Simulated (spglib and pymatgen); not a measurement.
# SrNiF4: one structure

This cell was written in a non-standard basis with a shifted origin.

```xyz
12
Lattice="-6.8275 1.1327 -6.3867 1.3098 -0.4808 7.4050 -6.1568 4.9062 -5.1683" Properties=species:S:1:pos:R:3 pbc="T T T"
F     -3.1893     1.8120    -1.6922
F     -5.9543     2.3245    -1.7574
F     -3.5148     0.9609     1.1230
F     -8.5579     4.9748    -1.8951
F     -7.7197     2.0985    -6.7226
F     -8.1517     3.5373    -4.3038
F      0.2031    -0.0532     2.2170
F     -4.4129     3.5319     0.2918
Ni    -4.6460     1.6426    -0.3657
Ni    -1.5491     0.4953     1.4828
Sr    -4.8514     2.8266    -3.9195
Sr    -6.9078     4.1474    -0.2411
```

Problem. Determine the space group and list the independent atoms.

Solution. Orthorhombic, point group mm2, Pearson symbol oS24; the primitive cell holds 12 atoms. Sites, in one of the equivalent choices of origin:

Space group Cmc2₁ (No. 36); a = 4.0216 Å, b = 14.5241 Å, c = 5.6486 Å, α = β = γ = 90.00°

| atom | site | symmetry | x | y | z |
|---|---|---|---|---|---|
| Sr | 4a | m.. | 0.0000 | 0.3442 | 0.1255 |
| Ni | 4a | m.. | 0.0000 | 0.0867 | 0.1792 |
| F | 4a | m.. | 0.0000 | 0.1625 | 0.8884 |
| F | 4a | m.. | 0.0000 | 0.0349 | 0.5172 |
| F | 4a | m.. | 0.0000 | 0.5846 | 0.1985 |
| F | 4a | m.. | 0.0000 | 0.2038 | 0.3750 |

Structure: Materials Project mp-1208631, relaxed with DFT. By spglib and pymatgen, symprec 0.01 Å.
